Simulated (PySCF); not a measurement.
Gas-phase reaction: SnH3Cl + 2 N2 + HCl ⇌ SnCl2 + 2 N2H2

Method: PySCF energies plus ideal-gas RRHO corrections (1 bar). † marks an energy on the PBE0/def2-TZVP geometry and frequencies. All species are closed-shell singlets. Sn: scalar-relativistic def2 core potential, no spin-orbit coupling. SnH3Cl: computed as isolated molecules; such fragments, hydroxides, amides, oligomers or adducts are transient or little studied in the gas.

ωB97X-V/def2-TZVP† gives ΔH°(298 K) = 292 kJ.

**Question.** What do BLYP/def2-TZVP†, ωB97M-V/def2-TZVP†, HF/def2-TZVP† give?

**Answer.** BLYP/def2-TZVP†: 244 kJ; ωB97M-V/def2-TZVP†: 289 kJ; HF/def2-TZVP†: 386 kJ. For scale, ΔH°(298 K) is 292 kJ at this level, 289 kJ at ωB97M-V/def2-TZVP†, and runs from -202 to 386 kJ over the 18 levels computed.
